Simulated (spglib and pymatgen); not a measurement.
**KBiPb: a form to analyse**

```
CELL_PARAMETERS angstrom
     -3.31191     3.41820     4.89461
      3.31191    -3.41820     4.89461
      3.31191     3.41820    -4.89461
ATOMIC_POSITIONS crystal
  K  0.00054 0.00054 0.00000
  K  0.25145 0.75145 0.50000
  Bi 0.62111 0.36173 0.25938
  Bi 0.10235 0.36173 0.74062
  Pb 0.63727 0.37927 0.74200
  Pb 0.63727 0.89527 0.25800
```

Q: Compute the reciprocal basis b1, b2, b3 (a_i·b_j = 2π δ_ij).

A: rows in 1/Å:
```
0.0000  0.9191  0.6418
0.9486  0.0000  0.6418
0.9486  0.9191  0.0000
```

Zone volume 1.119 Å⁻³.

Q: Reduce the Γ-centred 8×8×8 Monkhorst–Pack mesh by symmetry and time reversal: how many points are left?

A: 95 of 512.

Coordinates from mp-1223510 of the Materials Project (computed, not measured). Analysis: spglib and pymatgen, 0.01 Å.
